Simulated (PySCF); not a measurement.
Gas-phase reaction: C4H10 (isobutane) + 4 CF2 = 5 CH2F + 3 CF

Computed with PySCF and rigid-rotor harmonic-oscillator thermochemistry at 1 bar. † marks an energy on the PBE0/def2-TZVP geometry and frequencies. MP2 freezes the core. Open shells (unrestricted): CH2F (multiplicity 2), CF (multiplicity 2); the rest are closed-shell singlets. Spin-orbit splitting is ignored; it lowers the true energy and changes the entropy of CF. B3LYP is the form with VWN-RPA correlation. CH2F: computed as isolated molecules; such fragments, hydroxides, amides, oligomers or adducts are transient or little studied in the gas. MP2 isn't extrapolated to the basis-set limit.

M06-2X/def2-TZVP† gives ΔH°(298 K) = 1479 kJ.

Task: What do MP2/def2-TZVPP†, MP2/def2-SVP†, B3LYP/def2-TZVP† give?

Result: MP2/def2-TZVPP†: 1530 kJ; MP2/def2-SVP†: 1528 kJ; B3LYP/def2-TZVP†: 1368 kJ. For scale, ΔH°(298 K) is 1479 kJ at this level, 1517 kJ at ωB97M-V/def2-TZVP†, and runs from 980 to 1741 kJ over the 18 levels computed.
